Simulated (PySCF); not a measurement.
Zn(Cl)(GeH3) (ClGeH3Zn), SMILES [Cl][Zn][GeH3]. Atoms are numbered in the order given.

```xyz
6

Zn     0.0000     0.0000    -0.5974
Cl     0.0000     0.0000    -2.7301
Ge     0.0000     0.0000     1.7900
H      1.2465     0.7197     2.3506
H     -1.2465     0.7197     2.3506
H      0.0000    -1.4394     2.3506
```
Charge 0, spin multiplicity 1.

Geometry: B3LYP-D3(BJ)/def2-SVP. The structure was generated by enumeration; whether it is a known compound was not checked.

Two levels are set side by side: PBE/pcSseg-1 (PySCF) and PBE0/pcSseg-1 (PySCF). GIAO shifts against GeH4 (⁷³Ge), HCl (³⁵Cl), TMS (¹H) at the same level; non-relativistic, no solvent, atoms listed together averaged. Without spin–orbit terms, shifts of atoms bonded to Cl or Br come out too high at both levels. Differences are taken from unrounded values.

```csv
quantity,PBE
δ(³⁵Cl) of Cl2 (ppm),51.3
δ(⁷³Ge) of Ge3 (ppm),-68.2
"δ(¹H) of H4, H5, H6 (ppm)",3.80
```

Problem. These are the PBE values. What does PBE0 give? (Estimate from the structure and the level; the computed values follow.)

Solution. 
| quantity | PBE0 | PBE minus PBE0 |
|---|---|---|
| δ(³⁵Cl) of Cl2 (ppm) | 2.7 | 48.6 |
| δ(⁷³Ge) of Ge3 (ppm) | -81.1 | 12.9 |
| δ(¹H) of H4, H5, H6 (ppm) | 3.70 | 0.10 |

Rough cost on one machine, each run with all the roots and properties that it gave: PBE0 against PBE within a factor of 2.
